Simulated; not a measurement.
Habitual settings against a tight run: Zr6NiBi2 (P1, 9 atoms in the cell)

Self-consistent single point.

```
CELL_PARAMETERS angstrom
      7.89282     0.00000     0.00000
     -3.94641     6.83538     0.00000
      0.00000     0.00000     3.70192
ATOMIC_POSITIONS crystal
  Zr 0.24507 0.24293 0.03342
  Zr 0.01802 0.76719 0.99363
  Zr 0.77178 0.99523 0.99825
  Zr 0.60814 0.61091 0.48652
  Zr 0.97615 0.36925 0.51047
  Zr 0.38278 0.98761 0.50268
  Ni 0.99008 0.99649 0.48946
  Bi 0.66637 0.33505 0.98299
  Bi 0.34161 0.69535 0.00258
```

Method: PBEsol, default PAW files made with PBE (plane waves).

Base settings: basis.ecutwfc = 420 eV; kpoints.mp_grid.grid = 3 3 6; hamiltonian.xc = pbesol; hamiltonian.pseudopotentials = {kind: paw} (the program's default PAW files); scf.occupations.method = cold; scf.occupations.width = 0.2 eV.

Tight run (finer mesh or higher cutoff; not a proven limit): basis.ecutwfc: 420 eV → 590 eV; kpoints.mp_grid.grid: 3 3 6 → 5 5 9; scf.convergence.dr2_threshold: default (1e-07 eV) → 1e-09 eV. It gave Fermi level (on the code's own zero) 14.40 eV; pressure -1.83 GPa; largest force (vector length) 2.746 eV/Å.

Quick runs, as changes from the base:
- A: the base itself
- B: basis.ecutwfc: 420 eV → 210 eV; kpoints.mp_grid.grid: 3 3 6 → 2 2 2
- C: basis.ecutwfc: 420 eV → 250 eV; kpoints.mp_grid.grid: 3 3 6 → 6 6 6; scf.occupations.width: 0.2 eV → 0.272 eV
- D: basis.ecutwfc: 420 eV → 295 eV; kpoints.mp_grid.grid: 3 3 6 → 4 4 4; scf.occupations.method: cold → fermi_dirac; scf.occupations.width: 0.2 eV → 0.5 eV; kpoints.mp_grid.shift: default → 0.5 0.5 0.5
- E: basis.ecutwfc: 420 eV → 210 eV; kpoints.mp_grid.grid: 3 3 6 → 4 4 4

Energies are extrapolated to zero smearing width, which holds to low order in the width alone.

Dashes: time of B, E, under 30 s.

The count of work is k-points × plane waves × bands × iterations; it is no time. Core times come from one kind of shared machine and are given to one figure; runs under 30 s give none.

Pressures in the table are the program's without its Pulay estimate, at a fixed set of plane waves; the tight run's value above holds the estimate.

The starting cell comes from a database of computed structures (which also holds hypothetical and non-ambient phases and stackings), without a prior relaxation at this level. Its atoms were displaced at random from the sites of space group no. 189. Spin polarisation is off. In the base run, forces exceed 1 eV/Å.

```tsv
run	energy less tight (meV/atom)	pressure less tight (GPa)	largest miss in a force vector (eV/Å)	count of work / tight	core time / tight (rough)
A	0.1	-0.03	0.038	0.13	0.1
B	3026.0	-115.64	0.429	0.015	–
C	633.4	-30.76	0.188	0.24	0.4
D	91.2	-2.88	0.429	0.10	0.1
E	3126.5	-120.05	0.605	0.060	–
```

Among the runs at the tight run's level, the energy misses run from 0.1 to 3126.5 meV/atom.

Left out of this page: 1 run of the series outside the window shown, repeating another row's setting, or not comparable.

Keys are those of the program.
